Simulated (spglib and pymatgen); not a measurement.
Space group C222 (No. 21); a = 5.5698 Å, b = 10.1570 Å, c = 10.1795 Å, α = β = γ = 90.00°

```tsv
atom	site	symmetry	x	y	z
La	4k	..2	0.2500	0.2500	0.7527
Mg	2d	222	0.5000	0.5000	0.5000
Mg	2a	222	0.0000	0.0000	0.0000
Mg	2c	222	0.0000	0.5000	0.5000
Ag	4k	..2	0.2500	0.2500	0.0571
Ag	4k	..2	0.2500	0.2500	0.4454
Ag	8l	1	0.2499	0.0560	0.2507
Ag	2b	222	0.0000	0.5000	0.0000
```

Q: Generate every atomic position in the conventional cell.

A: 28 atoms, in fractional coordinates:

```json
[
 {"atom": "La", "x": "0.2500", "y": "0.2500", "z": "0.7527"},
 {"atom": "La", "x": "0.2500", "y": "0.7500", "z": "0.2473"},
 {"atom": "La", "x": "0.7500", "y": "0.2500", "z": "0.2473"},
 {"atom": "La", "x": "0.7500", "y": "0.7500", "z": "0.7527"},
 {"atom": "Mg", "x": "0.0000", "y": "0.0000", "z": "0.5000"},
 {"atom": "Mg", "x": "0.5000", "y": "0.5000", "z": "0.5000"},
 {"atom": "Mg", "x": "0.0000", "y": "0.0000", "z": "0.0000"},
 {"atom": "Mg", "x": "0.5000", "y": "0.5000", "z": "0.0000"},
 {"atom": "Mg", "x": "0.0000", "y": "0.5000", "z": "0.5000"},
 {"atom": "Mg", "x": "0.5000", "y": "0.0000", "z": "0.5000"},
 {"atom": "Ag", "x": "0.2500", "y": "0.2500", "z": "0.0571"},
 {"atom": "Ag", "x": "0.2500", "y": "0.7500", "z": "0.9429"},
 {"atom": "Ag", "x": "0.7500", "y": "0.2500", "z": "0.9429"},
 {"atom": "Ag", "x": "0.7500", "y": "0.7500", "z": "0.0571"},
 {"atom": "Ag", "x": "0.2500", "y": "0.2500", "z": "0.4454"},
 {"atom": "Ag", "x": "0.2500", "y": "0.7500", "z": "0.5546"},
 {"atom": "Ag", "x": "0.7500", "y": "0.2500", "z": "0.5546"},
 {"atom": "Ag", "x": "0.7500", "y": "0.7500", "z": "0.4454"},
 {"atom": "Ag", "x": "0.2499", "y": "0.0560", "z": "0.2507"},
 {"atom": "Ag", "x": "0.2499", "y": "0.9440", "z": "0.7493"},
 {"atom": "Ag", "x": "0.2501", "y": "0.4440", "z": "0.2507"},
 {"atom": "Ag", "x": "0.2501", "y": "0.5560", "z": "0.7493"},
 {"atom": "Ag", "x": "0.7499", "y": "0.4440", "z": "0.7493"},
 {"atom": "Ag", "x": "0.7499", "y": "0.5560", "z": "0.2507"},
 {"atom": "Ag", "x": "0.7501", "y": "0.0560", "z": "0.7493"},
 {"atom": "Ag", "x": "0.7501", "y": "0.9440", "z": "0.2507"},
 {"atom": "Ag", "x": "0.0000", "y": "0.5000", "z": "0.0000"},
 {"atom": "Ag", "x": "0.5000", "y": "0.0000", "z": "0.0000"}
]
```

The structure is the DFT-relaxed one (GGA, GGA+U or r2SCAN) of Materials Project entry mp-1223267. By spglib and pymatgen, symprec 0.01 Å.
